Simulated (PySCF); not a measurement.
Gas-phase reaction: Sb4 + 6 Cl2 → 4 SbCl3

Method: PySCF energies plus ideal-gas RRHO corrections (1 bar). † marks an energy on the PBE0/def2-TZVP geometry and frequencies; other levels use their own. CCSD(T) freezes the core. All species are closed-shell singlets. B3LYP is the form with VWN-RPA correlation. Sb: scalar-relativistic def2 core potential, no spin-orbit coupling. CCSD(T) isn't extrapolated to the basis-set limit.

| level | ΔH°(298 K), kJ |
|---|---|
| B3LYP/def2-TZVP† | ? |
| CCSD(T)/def2-SVP† | ? |
| CCSD(T)/def2-TZVPP† | -1443 |
| HF/def2-TZVP† | -1611 |
| PBE/def2-SVP | -1499 |
| PBE/def2-TZVP† | -1449 |
| PBE0/def2-SVP† | -1526 |
| r2SCAN/def2-TZVP† | ? |
| LDA/def2-TZVP† | -1482 |
| ωB97X-V/def2-TZVP† | ? |

### Question
What belongs in the gaps?

### Answer

- B3LYP/def2-TZVP†, ΔH°(298 K), kJ: -1500
- CCSD(T)/def2-SVP†, ΔH°(298 K), kJ: -1424
- r2SCAN/def2-TZVP†, ΔH°(298 K), kJ: -1563
- ωB97X-V/def2-TZVP†, ΔH°(298 K), kJ: -1563
